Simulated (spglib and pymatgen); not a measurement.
**Sr(CoAs)₂ structure problem**

An unreduced description of a crystal follows.

```
Sr(CoAs)2
1.0
   -1.64696     3.19798    -1.70672
   -4.07025    -2.00969    -4.48205
   -5.11589     2.35149     0.05462
As Co Sr
2 2 1
Direct
  0.21346   0.34892   0.17860
  0.21346   0.94352   0.88130
  0.71346   0.14622   0.77995
  0.71346   0.14622   0.27995
  0.21346   0.64622   0.52995
```

Question: Find the space group, the conventional cell and the occupied Wyckoff positions.

Answer: Tetragonal, point group 4/mmm, Pearson symbol tI10; the primitive cell holds 5 atoms. Sites, in one of the equivalent choices of origin:

Space group I4/mmm (No. 139); a = b = 3.9815 Å, c = 11.4487 Å, α = β = γ = 90.00°

| atom | site | symmetry | x | y | z |
|---|---|---|---|---|---|
| Sr | 2a | 4/mmm | 0.0000 | 0.0000 | 0.0000 |
| Co | 4d | -4m2 | 0.0000 | 0.5000 | 0.2500 |
| As | 4e | 4mm | 0.0000 | 0.0000 | 0.3514 |

Structure: Materials Project mp-571203, relaxed with DFT. Analysis: spglib and pymatgen, 0.01 Å.
